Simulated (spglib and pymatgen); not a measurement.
An unreduced description of a crystal follows.

```
CELL_PARAMETERS angstrom
     -4.60804     4.03606    -9.98788
    -16.79548     5.33382    -3.84062
     -2.54138     2.71025    16.01252
ATOMIC_POSITIONS crystal
  Ce 0.34335 0.73075 0.18210
  Ce 0.14661 0.52897 0.88388
  Ce 0.52310 0.96574 0.89699
  Ce 0.74691 0.52897 0.88388
  Ce 0.68312 0.79398 0.38525
  Ce 0.33960 0.46574 0.21349
  Ce 0.05961 0.23075 0.39836
  Ce 0.86662 0.29398 0.06875
  Ce 0.86287 0.02897 0.10014
  Ce 0.43366 0.60431 0.44612
  Ce 0.33146 0.65541 0.89502
  Ce 0.87476 0.10431 0.38722
  Ce 0.74305 0.73075 0.18210
  Ce 0.77256 0.15541 0.83612
  Ce 0.46317 0.02897 0.10014
  Ce 0.45931 0.23075 0.39836
  N  0.40501 0.93462 0.11946
  N  0.83881 0.43462 0.05326
  N  0.14837 0.93462 0.11946
  N  0.62405 0.32510 0.22898
  N  0.36741 0.32510 0.22898
  N  0.80121 0.82510 0.16278
  N  0.58217 0.43462 0.05326
  N  0.05785 0.82510 0.16278
  Te 0.68426 0.30993 0.57431
  Te 0.45774 0.80993 0.84779
  Te 0.52196 0.44979 0.70793
  Te 0.96125 0.46121 0.33061
  Te 0.17802 0.44979 0.70793
  Te 0.28665 0.79851 0.49331
  Te 0.80168 0.80993 0.84779
  Te 0.74848 0.94979 0.43445
  Te 0.02820 0.30993 0.57431
  Te 0.91957 0.96121 0.78893
  Te 0.40454 0.94979 0.43445
  Te 0.24497 0.29851 0.95163
```

**Question.** Determine the space group and list the independent atoms.

**Answer.** Orthorhombic, point group mmm, Pearson symbol oP36; the primitive cell holds 36 atoms. Sites, in one of the equivalent choices of origin:

Space group Pnma (No. 62); a = 7.4218 Å, b = 11.7167 Å, c = 11.5292 Å, α = 90.00°, β = 90.00°, γ = 90.00°

```csv
atom,site,symmetry,x,y,z
Ce,8d,1,0.1491,0.0501,0.3919
Ce,4c,.m.,0.2244,0.2500,0.0294
Ce,4c,.m.,0.0859,0.2500,0.6583
Te,4c,.m.,0.4186,0.2500,0.2708
Te,8d,1,0.0699,0.5780,0.1367
N,8d,1,0.0548,0.6217,0.4669
```

The structure is the DFT-relaxed one (GGA, GGA+U or r2SCAN) of Materials Project entry mp-641183. (spglib and pymatgen; tolerance 0.01 Å.)
